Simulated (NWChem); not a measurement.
Isomers of CH5FOSi2, each optimised at PBE0/def2-SVP with NWChem, gas phase unless a solvent is named. Flexible species stand in one conformer each, which need not be the lowest.  Relative energies count from the lowest isomer at each level and are electronic, without zero-point energy, on those geometries.

A: O=C[Si@H](F)[SiH3]
B: O=C([SiH3])[SiH2]F
C: F[Si@@H]1OC[SiH2]1
D: [SiH2]1O[Si@@H](F)C1

Q: Rank them by relative energy, PBE0/def2-SVP (kcal/mol), lowest first.

A: D (0.0), C (48.1), A (73.2), B (78.3)
